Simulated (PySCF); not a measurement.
Gas-phase reaction: 2 B(CH3)3 ⇌ 2 BH2 + C4H8 (isobutene) + 2 CH3

Method: PySCF energies plus ideal-gas RRHO corrections (1 bar). S°(298 K) at PBE0/def2-TZVP differs from the NASA 1993 table for BH2 (+14 J/mol/K); whether the harmonic model or the table's entry is off was not settled. † marks an energy on the PBE0/def2-TZVP geometry and frequencies; other levels use their own. MP2 and CCSD(T) freeze the core. 6-31G* has spherical d functions here. Open shells (unrestricted): BH2 (multiplicity 2), CH3 (multiplicity 2); the rest are closed-shell singlets. B3LYP is the form with VWN-RPA correlation. Methyl groups turn as free rotors in B(CH3)3. MP2 isn't extrapolated to the basis-set limit; its ΔH°(298 K) is 1147.4 kJ in def2-SVP and 1160.4 kJ in def2-TZVPP. CCSD(T) isn't extrapolated to the basis-set limit. The harmonic model lacks anharmonicity and excited electronic states, which grow with temperature; levels with a mode under 35 cm⁻¹ are left out. Internal rotation in C4H8 (isobutene) is treated as a harmonic vibration of one conformer, which makes the entropy rough.

ΔH° and ΔS° at 298 K: B3LYP/def2-TZVP† 1101 kJ, 432 J/K; CCSD(T)/def2-SVP† 1117 kJ, 432 J/K; HF/6-31G* 876 kJ, 441 J/K; HF/def2-TZVP† 858 kJ, 432 J/K; MP2/def2-SVP† 1147 kJ, 432 J/K; MP2/def2-TZVPP† 1160 kJ, 432 J/K.

**Question.** With the heat capacities included, give log10 K (1 bar) at 500, 800, 1200, 1800, 2000 K from B3LYP/def2-TZVP†, CCSD(T)/def2-SVP†, HF/6-31G*, HF/def2-TZVP†, MP2/def2-SVP†, MP2/def2-TZVPP†.

**Answer.** 
```json
[
 {"T (K)": "500", "B3LYP/def2-TZVP†": "-92.2", "CCSD(T)/def2-SVP†": "-93.9", "HF/6-31G*": "-68.2", "HF/def2-TZVP†": "-66.8", "MP2/def2-SVP†": "-97.1", "MP2/def2-TZVPP†": "-98.4"},
 {"T (K)": "800", "B3LYP/def2-TZVP†": "-48.7", "CCSD(T)/def2-SVP†": "-49.8", "HF/6-31G*": "-33.4", "HF/def2-TZVP†": "-32.9", "MP2/def2-SVP†": "-51.8", "MP2/def2-TZVPP†": "-52.6"},
 {"T (K)": "1200", "B3LYP/def2-TZVP†": "-24.6", "CCSD(T)/def2-SVP†": "-25.3", "HF/6-31G*": "-14.1", "HF/def2-TZVP†": "-14.0", "MP2/def2-SVP†": "-26.6", "MP2/def2-TZVPP†": "-27.2"},
 {"T (K)": "1800", "B3LYP/def2-TZVP†": "-8.6", "CCSD(T)/def2-SVP†": "-9.0", "HF/6-31G*": "-1.3", "HF/def2-TZVP†": "-1.5", "MP2/def2-SVP†": "-9.9", "MP2/def2-TZVPP†": "-10.3"},
 {"T (K)": "2000", "B3LYP/def2-TZVP†": "-5.4", "CCSD(T)/def2-SVP†": "-5.8", "HF/6-31G*": "1.3", "HF/def2-TZVP†": "1.0", "MP2/def2-SVP†": "-6.6", "MP2/def2-TZVPP†": "-6.9"}
]
```
